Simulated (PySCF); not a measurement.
Gas-phase reaction: 2 C₂H₆ → C₄H₆ (butadiene) + 3 H₂

Method: PySCF energies plus ideal-gas RRHO corrections (1 bar). Table values come from the NASA 1993 polynomials. † marks an energy on the PBE0/def2-TZVP geometry and frequencies; other levels use their own. 6-31G* has spherical d functions here. All species are closed-shell singlets. B3LYP is the form with VWN-RPA correlation.

| level | ΔH°(298 K), kJ |
|---|---|
| table | 277.7 |
| B3LYP/6-31G* | [?] |
| BLYP/def2-TZVP† | 238.0 |
| HF/def2-TZVP† | [?] |
| PBE/def2-SVP | 305.0 |
| PBE/def2-TZVP† | [?] |
| PBE0/def2-QZVP† | [?] |
| PBE0/def2-SVP† | 339.8 |

Question: Complete the blanks.

Answer: 
- B3LYP/6-31G*, ΔH°(298 K), kJ: 301.8
- HF/def2-TZVP†, ΔH°(298 K), kJ: 300.4
- PBE/def2-TZVP†, ΔH°(298 K), kJ: 282.2
- PBE0/def2-QZVP†, ΔH°(298 K), kJ: 316.1
